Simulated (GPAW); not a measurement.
**2H-HfI2 monolayer: simulated STM images**

Aim: Tersoff-Hamann images of 2H-HfI2 monolayer at several biases.

Method: GPAW, PAW setups; layer in a repeated cell with vacuum, relaxation of atoms and in-plane cell, in the first sound run; inputs show where later runs differ, in GPAW 26.7.0.

### Step 1. Set-up

The cell holds 3 atoms: 2 I and 1 Hf. Cell: a = 4.049 Å, b = 4.049 Å, c = 21.988 Å, α = 90.0°, β = 90.0°, γ = 120.0°. Vacuum lies along c.

### Step 2. Relaxation

The atoms are relaxed first, since the surface dipole, and with it the work function, follows the positions of the outer layers.

run.py reads:

```python
import json
import numpy as np
from ase import Atoms
from ase.filters import FrechetCellFilter
from ase.optimize import BFGS
from gpaw import GPAW, PW

slab = Atoms(
    ['I', 'Hf', 'I'],
    positions=[
        [-0.00000, 2.33775, 9.00000],
        [0.00000, 0.00000, 10.99379],
        [-0.00000, 2.33775, 12.98757]],
    cell=[[4.0491, 0.0, 0.0], [-2.02455, 3.50662, 0.0], [0.0, 0.0, 21.9876]],
    pbc=[True, True, True])

slab.calc = GPAW(mode=PW(600), xc='PBE', kpts={'size': (9, 9, 1), 'gamma': True},
                 occupations={'name': 'fermi-dirac', 'width': 0.05}, nbands='160%',
                 convergence={'density': 1e-05}, maxiter=200,
                 symmetry={'tolerance': 1e-3}, txt='slab.txt')
result = {}
# The in-plane cell is free; stress needs a cell that repeats along all three vectors
path = []
opt = BFGS(FrechetCellFilter(slab, mask=[1, 1, 0, 0, 0, 1]), maxstep=0.2)
opt.attach(lambda: path.append((slab.get_potential_energy(), slab.positions.tolist(), slab.get_forces().tolist())))
result['relaxed'] = bool(opt.run(fmax=0.02, steps=45))
result['path'] = path
result['cell'] = slab.cell.tolist()
print('in-plane lattice', slab.cell.cellpar().round(4)[[0, 1, 5]])
energy = slab.get_potential_energy()
fermi = slab.calc.get_fermi_level()
v = slab.calc.get_electrostatic_potential().mean((0, 1)) - fermi
n = slab.calc.get_pseudo_density().mean((0, 1))
L = slab.cell[2, 2]
z = np.arange(len(v)) * L / len(v)
low, high = slab.positions[:, 2].min(), slab.positions[:, 2].max()
below, above = np.interp([low - 6.8, high + 6.8], z, v)
slopes = [np.interp(x, z, np.gradient(v, z)) for x in (low - 6.8, high + 6.8)]
eps = np.array([[slab.calc.get_eigenvalues(k, s) for k in range(len(slab.calc.get_ibz_k_points()))]
                for s in range(slab.calc.get_number_of_spins())]) - fermi
top, bottom = eps[eps < 0].max(), eps[eps > 0].min()
dipole = slab.get_dipole_moment()[2]
print(f'energy {energy:.4f} eV, Fermi level {fermi:.4f} eV, dipole {dipole:.5f} e A')
print(f'potential 6.8 A off the faces, from the Fermi level: lower {below:.4f} eV, upper {above:.4f} eV')
print(f'slope of the potential there: lower {slopes[0]:.5f}, upper {slopes[1]:.5f} eV/A')
print(f'nearest levels on the mesh: {top:.4f} and {bottom:.4f} eV')
print('magnetic moment', round(slab.get_magnetic_moment(), 3))
result.update(energy=energy, fermi=fermi, dipole=dipole, below=below, above=above, slopes=slopes, edges=[top, bottom],
              z=z.tolist(), v=v.tolist(), n=n.tolist(), positions=slab.positions.tolist(),
              forces=slab.get_forces(apply_constraint=False).tolist(), moments=slab.get_magnetic_moments().tolist())
json.dump(result, open('result.json', 'w'))
```

On the command line:

```console
> OMP_NUM_THREADS=1 OPENBLAS_NUM_THREADS=1 python run.py
```

The program printed:

```text
Step          Energy          fmax
BFGS:    0      -12.084680        1.625997
BFGS:    1      -12.177156        1.466836
BFGS:    2      -12.452362        0.619994
BFGS:    3      -12.486018        0.215639
BFGS:    4      -12.488809        0.177320
BFGS:    5      -12.491164        0.198457
BFGS:    6      -12.495472        0.177884
BFGS:    7      -12.498816        0.098106
BFGS:    8      -12.500068        0.033003
BFGS:    9      -12.500207        0.004839
in-plane lattice [  3.7709   3.7709 120.    ]
energy -12.5002 eV, Fermi level 0.8594 eV, dipole -0.00026 e A
potential 6.8 A off the faces, from the Fermi level: lower 2.8554 eV, upper 2.8565 eV
slope of the potential there: lower -0.00028, upper -0.00021 eV/A
nearest levels on the mesh: -0.3647 and 0.4404 eV
magnetic moment 0.0
```

Wall time 6.8 min (1 thread of Arm Neoverse V2, shared host); peak memory 0.39 GiB.

Numbers from this step:

| Property | Result |
| --- | --- |
| dipole along the normal | -2.63e-4 e·Å |
| levels nearest the Fermi level on the mesh | -0.3647, 0.4404 eV from the Fermi level |

The electrostatic potential energy of an electron (without an applied field's), less the Fermi level, planar mean by z:

z (Å), electrostatic potential energy of an electron (without an applied field's), less the Fermi level, planar mean (eV) and a bar from the least value:
```
        0        2.9 ##############################
        1        2.9 ##############################
        2        2.9 ##############################
        3        2.9 ##############################
        4        2.9 ##############################
        5        2.9 ##############################
        6        2.8 ##############################
        7        2.7 ##############################
        8        0.0 ##########################
        9      -20.2 
       10       -4.5 ####################
       11      -16.6 #####
       12       -4.6 ####################
       13      -20.2 
       14        0.1 ##########################
       15        2.7 ##############################
       16        2.8 ##############################
       17        2.9 ##############################
       18        2.9 ##############################
       19        2.9 ##############################
       20        2.9 ##############################
       21        2.9 ##############################
```

The pseudo valence density, planar mean oscillates, so the rows of the table below give means over windows of 1 Å about each position, cut where the curve ends. Its maxima inside the range that stand out by 2 % of the span (Å: e/Å³): 8.6: 0.306, 9.5: 0.351, 10.9: 0.848, 12.5: 0.351, 13.4: 0.306. Its minima: 9.0: 0.160, 10.0: 0.271, 12.0: 0.271, 13.0: 0.160.

The pseudo valence density, planar mean by z; means over each step:

```csv
z (Å),"pseudo valence density, planar mean (e/Å³)"
5,4.0e-5
6,5.8e-4
7,0.0108
8,0.146
9,0.245
10,0.321
11,0.672
12,0.320
13,0.245
14,0.142
15,0.0104
16,5.6e-4
17,3.9e-5
```

The relaxation lowered the energy of the cell by 0.416 eV (energies extrapolated to zero smearing; the optimiser's log prints free energies). The largest force left on a free atom is 2.5e-4 eV/Å.

### Step 3. The slab's potential

With the geometry fixed, the planar mean of the potential gives the vacuum level on each side.

This step: GPAW, PAW setups; slab in vacuum (GPAW 26.7.0).

The cell differs from the one that the last finished run ended in (c 21.988 → 21.900 Å).

run.py reads:

```python
import json
import numpy as np
from ase import Atoms
from ase.dft.stm import STM
from gpaw import GPAW, PW

slab = Atoms(
    ['I', 'Hf', 'I'],
    positions=[
        [0.00000, 2.17711, 9.00000],
        [0.00000, -0.00000, 10.94996],
        [0.00000, 2.17711, 12.89990]],
    cell=[[3.77086, -0.0, 0.0], [-1.88543, 3.26565, 0.0], [0.0, 0.0, 21.8999]],
    pbc=[True, True, False])

slab.calc = GPAW(mode=PW(400), xc='PBE', kpts={'size': (9, 9, 1), 'gamma': True},
                 occupations={'name': 'fermi-dirac', 'width': 0.05}, nbands='160%',
                 convergence={'density': 1e-05}, maxiter=200,
                 poissonsolver={'dipolelayer': 'xy'},
                 symmetry={'tolerance': 1e-3}, txt='slab.txt')
result = {}
energy = slab.get_potential_energy()
fermi = slab.calc.get_fermi_level()
v = slab.calc.get_electrostatic_potential().mean((0, 1)) - fermi
n = slab.calc.get_pseudo_density().mean((0, 1))
L = slab.cell[2, 2]
z = np.arange(len(v)) * L / len(v)
low, high = slab.positions[:, 2].min(), slab.positions[:, 2].max()
below, above = np.interp([low - 6.8, high + 6.8], z, v)
slopes = [np.interp(x, z, np.gradient(v, z)) for x in (low - 6.8, high + 6.8)]
eps = np.array([[slab.calc.get_eigenvalues(k, s) for k in range(len(slab.calc.get_ibz_k_points()))]
                for s in range(slab.calc.get_number_of_spins())]) - fermi
top, bottom = eps[eps < 0].max(), eps[eps > 0].min()
dipole = slab.get_dipole_moment()[2]
print(f'energy {energy:.4f} eV, Fermi level {fermi:.4f} eV, dipole {dipole:.5f} e A')
print(f'potential 6.8 A off the faces, from the Fermi level: lower {below:.4f} eV, upper {above:.4f} eV')
print(f'slope of the potential there: lower {slopes[0]:.5f}, upper {slopes[1]:.5f} eV/A')
print(f'nearest levels on the mesh: {top:.4f} and {bottom:.4f} eV')
print('magnetic moment', round(slab.get_magnetic_moment(), 3))
result.update(energy=energy, fermi=fermi, dipole=dipole, below=below, above=above, slopes=slopes, edges=[top, bottom],
              z=z.tolist(), v=v.tolist(), n=n.tolist(), positions=slab.positions.tolist(),
              forces=slab.get_forces(apply_constraint=False).tolist(), moments=slab.get_magnetic_moments().tolist())

# Images need the states of the whole zone, up to time reversal
slab.calc = slab.calc.fixed_density(symmetry={'point_group': False}, txt='states.txt', nbands='250%',
                                    convergence={'bands': 'CBM+1.8'})
stm = STM(slab)
result['stm'] = []
for bias in [-2.0, -1.0, 1.5]:
    height = high + 4.0
    current = stm.get_averaged_current(bias, height)
    x, y, h = stm.scan(bias, current)
    i, f = divmod(height / L * stm.ldos.shape[2], 1)
    I = abs((1 - f) * stm.ldos[:, :, int(i)] + f * stm.ldos[:, :, int(i) + 1])
    print(f'bias {bias} V: mean current at 4.0 A {current:.4e}, corrugation {np.ptp(h):.4f} A')
    result['stm'].append(dict(bias=bias, current=current, h=(h - high).tolist(), I=I.tolist()))
json.dump(result, open('result.json', 'w'))
```

The program printed:

```text
energy -12.4963 eV, Fermi level 0.8746 eV, dipole 0.00018 e A
potential 6.8 A off the faces, from the Fermi level: lower 2.8562 eV, upper 2.8551 eV
slope of the potential there: lower -0.00004, upper 0.00004 eV/A
nearest levels on the mesh: -0.3649 and 0.4406 eV
magnetic moment 0.0
bias -2.0 V: mean current at 4.0 A 8.8346e-06, corrugation 0.1917 A
bias -1.0 V: mean current at 4.0 A 7.1100e-06, corrugation 0.1351 A
bias 1.5 V: mean current at 4.0 A 1.7505e-04, corrugation 0.0606 A
```

The job ended after 1.7 min (1 thread; peak memory 0.39 GiB).

This step gave:

```
dipole along the normal                    : 1.79e-4 e·Å
levels nearest the Fermi level on the mesh : -0.3649, 0.4406 eV from the Fermi level
upper work function                        : 2.855 eV
lower work function                        : 2.856 eV
corrugation -2                             : 0.1917 Å
corrugation -1                             : 0.1351 Å
corrugation 1.5                            : 0.06063 Å
upper ionisation energy                    : 3.220 eV
```

Electrostatic potential energy of an electron (without an applied field's), less the Fermi level, planar mean against z:

z (Å), electrostatic potential energy of an electron (without an applied field's), less the Fermi level, planar mean (eV) and a bar from the least value:
```
        0        2.9 ##############################
        1        2.9 ##############################
        2        2.9 ##############################
        3        2.9 ##############################
        4        2.9 ##############################
        5        2.9 ##############################
        6        2.8 ##############################
        7        2.7 ##############################
        8       -0.4 ##########################
        9      -20.3 
       10       -4.5 ####################
       11      -16.4 #####
       12       -4.6 ####################
       13      -19.6 #
       14        0.4 ###########################
       15        2.7 ##############################
       16        2.8 ##############################
       17        2.9 ##############################
       18        2.9 ##############################
       19        2.9 ##############################
       20        2.9 ##############################
       21        2.9 ##############################
```

The pseudo valence density, planar mean oscillates, so the rows of the table below give means over windows of 1.15 Å about each position, cut where the curve ends. Its maxima inside the range that stand out by 2 % of the span (Å: e/Å³): 8.6: 0.309, 9.6: 0.351, 11.1: 0.838, 12.3: 0.351, 13.3: 0.309. Its minima: 9.0: 0.153, 10.0: 0.269, 11.9: 0.269, 12.9: 0.153.

Table of pseudo valence density, planar mean by z; means over each step:

z (Å), pseudo valence density, planar mean (e/Å³) and a bar:
```
     5.17      0.000 
     6.33      0.002 
     7.47      0.052 ##
     8.62      0.230 ###########
     9.77      0.308 ###############
    10.92      0.635 ##############################
    12.07      0.311 ###############
    13.22      0.236 ###########
    14.37      0.059 ###
    15.52      0.002 
    16.67      0.000 
    17.82      0.000
```

Tip height over the top atom over a1 and a2. Sample bias -2 V, constant current at the mean current 4.0 Å over the top atom.

Ten even steps from '0' (3.90 Å) to '9' (4.09 Å):
```
001345677776543100
113456788876543110
234567899876543211
345689999986543222
456799999976543333
567899999876543334
678999999876544445
778999998776544456
778899887765544556
777787777655555556
666666666555555556
555555555555555555
444444444455554444
333333344455544433
211223344555544332
101123345555543321
000123456666543210
001234567776543210
```
Columns: a1 from 0 to 0.944; rows upwards: a2 from 0 to 0.944.

Local density of states summed over the bias window over a1 and a2. Sample bias -2 V, constant height 4.0 Å over the top atom.

Values in units of 1e-5 arbitrary, 12 rows by 16 columns, each cell a mean:
```
0.7 0.8 0.8 0.8 0.9 0.9 1.0 1.0 1.0 0.9 0.9 0.9 0.8 0.8 0.7 0.7
0.8 0.8 0.8 0.9 0.9 1.0 1.0 1.0 1.0 1.0 0.9 0.9 0.8 0.8 0.8 0.7
0.8 0.9 0.9 1.0 1.0 1.0 1.0 1.0 1.0 1.0 0.9 0.9 0.8 0.8 0.8 0.8
0.9 0.9 1.0 1.0 1.0 1.0 1.0 1.0 1.0 1.0 0.9 0.9 0.8 0.8 0.8 0.8
0.9 1.0 1.0 1.0 1.0 1.0 1.0 1.0 1.0 0.9 0.9 0.9 0.9 0.8 0.9 0.9
0.9 1.0 1.0 1.0 1.0 1.0 1.0 1.0 0.9 0.9 0.9 0.9 0.9 0.9 0.9 0.9
0.9 0.9 0.9 1.0 1.0 0.9 0.9 0.9 0.9 0.9 0.9 0.9 0.9 0.9 0.9 0.9
0.9 0.9 0.9 0.9 0.9 0.9 0.9 0.9 0.9 0.9 0.9 0.9 0.9 0.9 0.9 0.9
0.8 0.8 0.8 0.8 0.8 0.8 0.9 0.9 0.9 0.9 0.9 0.9 0.9 0.9 0.9 0.8
0.8 0.8 0.8 0.8 0.8 0.8 0.8 0.9 0.9 0.9 0.9 0.9 0.9 0.8 0.8 0.8
0.7 0.7 0.7 0.8 0.8 0.8 0.9 0.9 0.9 0.9 0.9 0.9 0.8 0.8 0.8 0.8
0.7 0.7 0.7 0.8 0.8 0.9 0.9 0.9 0.9 0.9 0.9 0.9 0.8 0.8 0.8 0.7
```
Columns: a1 from 0 to 0.944; rows upwards: a2 from 0 to 0.944.

Tip height over the top atom over a1 and a2. Sample bias -1 V, constant current at the mean current 4.0 Å over the top atom.

Values in Å, 12 rows by 16 columns, each cell a mean:
```
3.94 3.95 3.97 3.98 4.00 4.02 4.03 4.04 4.04 4.03 4.01 4.00 3.98 3.96 3.95 3.94
3.96 3.97 3.99 4.01 4.03 4.04 4.05 4.05 4.05 4.03 4.02 4.00 3.98 3.97 3.95 3.95
3.98 4.00 4.02 4.03 4.05 4.06 4.06 4.06 4.05 4.03 4.02 4.00 3.98 3.97 3.96 3.97
4.00 4.02 4.04 4.05 4.06 4.07 4.07 4.06 4.05 4.03 4.01 4.00 3.98 3.97 3.98 3.98
4.02 4.03 4.05 4.06 4.06 4.07 4.06 4.05 4.04 4.03 4.01 3.99 3.98 3.98 3.99 4.00
4.03 4.04 4.05 4.05 4.06 4.06 4.05 4.04 4.03 4.01 4.00 3.99 3.99 3.99 4.00 4.01
4.02 4.03 4.03 4.03 4.03 4.03 4.03 4.02 4.01 4.00 3.99 3.99 3.99 3.99 4.00 4.01
4.01 4.01 4.01 4.01 4.01 4.01 4.01 4.00 3.99 3.99 3.99 3.99 3.99 3.99 4.00 4.00
3.98 3.98 3.98 3.98 3.98 3.98 3.99 3.99 3.99 3.99 3.99 3.99 3.99 3.98 3.98 3.98
3.97 3.96 3.96 3.97 3.97 3.98 3.98 3.98 3.99 3.99 3.99 3.99 3.98 3.98 3.97 3.97
3.94 3.94 3.95 3.96 3.97 3.98 3.99 4.00 4.00 4.01 4.00 3.99 3.98 3.97 3.96 3.95
3.93 3.94 3.95 3.97 3.98 3.99 4.01 4.02 4.02 4.02 4.01 3.99 3.98 3.97 3.95 3.94
```
Columns: a1 from 0 to 0.944; rows upwards: a2 from 0 to 0.944.

Local density of states summed over the bias window over a1 and a2. Sample bias -1 V, constant height 4.0 Å over the top atom.

Ten even steps from '_' (6.15 × 1e-6 arbitrary) to '@' (8.07 × 1e-6 arbitrary):
```
____::--==++**########**++==--::____
..::--==++**####%%####**++==--::..__
::--==++**##%%%%%%%%##**++==--::....
--==++**##%%@@@@@@%%##**++==--::::::
==++**##%%@@@@@@@@%%##**++==--::::--
++**##%%@@@@@@@@@@%%##**++==------==
++####%%@@@@@@@@%%####++====----====
**##%%%%@@@@@@%%%%##**++==------==++
**####%%%%%%%%####**++============++
**##############**++++==========++++
++************++++================++
++++++++++++++======================
================--============--====
------------------==========--------
::::::::::::------========------::::
..__....::::--======++======--::::..
______..::--====++++++++====--::..__
____..::--==++++******++++==--::..__
```
Columns: a1 from 0 to 0.944; rows upwards: a2 from 0 to 0.944.

(Part 1 of 2 ends here.)

[Logs are printed without paths, hosts, clocks, repeated set-up lines and the standing remarks that a program may print on its own settings, such as how far it seeks lower states.]

[Hosts, paths, dates, database ids (printed as entryN), source tags and the programs' standing remarks are cut or masked in the printed files.]
